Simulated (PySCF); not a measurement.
Gas-phase reaction: SiCl3F ⇌ SiCl + F + Cl2

Energies from PySCF (xtb for GFN2), thermal terms from the rigid-rotor harmonic-oscillator model, ideal gas at 1 bar. † marks an energy on the PBE0/def2-TZVP geometry and frequencies; other levels use their own. CCSD(T) freezes the core. Open shells (unrestricted): SiCl (multiplicity 2), F (multiplicity 2); the rest are closed-shell singlets. GFN2 has no spin-polarisation term. Spin-orbit splitting is ignored; it lowers the true energy and changes the entropy of SiCl, F. CCSD(T) isn't extrapolated to the basis-set limit.

CCSD(T)/def2-SVP† gives ΔH°(298 K) = 1056 kJ.

Q: What do HF/def2-TZVP†, GFN2-xTB, PBE0/def2-QZVP† give?

A: HF/def2-TZVP†: 954 kJ; GFN2-xTB: 933 kJ; PBE0/def2-QZVP†: 1092 kJ. For scale, ΔH°(298 K) is 1056 kJ at this level, 1119 kJ at ωB97M-V/def2-TZVP†, and runs from 933 to 1216 kJ over the 20 levels computed.
